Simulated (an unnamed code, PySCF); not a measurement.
The pair A = PH3 (SMILES P) (first 4 atoms), B = CH3NO (SMILES NC=O); geometry from B3LYP-D3(BJ)/def2-TZVP.
(charge 0, multiplicity 1):
```xyz
10

P      0.1640     0.5654    -0.2626
H      1.4398     0.9258    -0.7595
H      0.1494    -0.6993    -0.8989
H     -0.5472     1.2184    -1.2984
N     -0.5125     0.6899     3.3746
C      0.2585    -0.1715     4.0774
O      0.2219    -0.3264     5.2784
H     -1.1821     1.2609     3.8645
H     -0.4278     0.7636     2.3723
H      0.9493    -0.7390     3.4261
```

Cores are frozen in the correlated methods. Rows in 6-31G* carry no dispersion term and start afresh at each structure (6-31G* with six Cartesian d functions).

The values were computed with the unnamed code (Gaussian orbitals); PySCF for 6-31G* rows. Values without a source in brackets are computed.

Total energies (hartree), monomers frozen at their geometry in the pair:

```
structure                 HF/6-31G*  B3LYP/def2-TZVPPD  MP2/aug-cc-pV(D+d)Z
---------------------  ------------  -----------------  -------------------
AB                     -511.3793751       -513.1563555         -512.0983328
A in the pair's basis  -342.4478312       -343.1777847         -342.6204896
B in the pair's basis  -168.9297906       -169.9757015         -169.4740158
A                      -342.4476937       -343.1777075         -342.6195677
B                      -168.9294432       -169.9756647         -169.4735584
```

Q: Work out the interaction energy without and with the counterpoise correction, and the superposition error, for each level.

A: 
E(AB) − E(A) − E(B), times 627.509 kcal/mol, with the monomers in their own basis and then in the pair's basis:
- HF/6-31G*: -1.40 uncorrected, -1.10 corrected; the monomers gain 0.30 kcal/mol from borrowed functions
- B3LYP/def2-TZVPPD: -1.87 uncorrected, -1.80 corrected; the monomers gain 0.07 kcal/mol from borrowed functions
- MP2/aug-cc-pV(D+d)Z: -3.27 uncorrected, -2.40 corrected; the monomers gain 0.87 kcal/mol from borrowed functions

The unnamed code is a first-principles code.
